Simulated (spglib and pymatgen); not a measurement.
# LiMg structure problem

```yaml
crystal:
  lattice:
    - [5.40474, -1.66986, 0.00000]
    - [5.40474, 1.66986, 0.00000]
    - [-2.31976, 0.00000, 6.77019]
  atoms:
    - { symbol: Li, position: [0.84248, 0.84248, 0.15090] }
    - { symbol: Li, position: [0.15752, 0.15752, 0.84910] }
    - { symbol: Li, position: [0.50000, 0.50000, 0.00000] }
    - { symbol: Mg, position: [0.82558, 0.82558, 0.68682] }
    - { symbol: Mg, position: [0.17442, 0.17442, 0.31318] }
    - { symbol: Mg, position: [0.50000, 0.50000, 0.50000] }
```

Task: Give the reciprocal lattice vectors (with 2π) and the volume of the Brillouin zone.

Result: rows in 1/Å:
```
 0.5813  -1.8814   0.1992
 0.5813   1.8814   0.1992
 0.0000   0.0000   0.9281
```

Zone volume 2.030 Å⁻³.

Task: How many irreducible k-points remain of a Γ-centred 10×10×5 mesh, with time reversal?

Result: 141 of 500.

The structure is the DFT-relaxed one (GGA, GGA+U or r2SCAN) of Materials Project entry mp-976262. By spglib and pymatgen, symprec 0.01 Å.
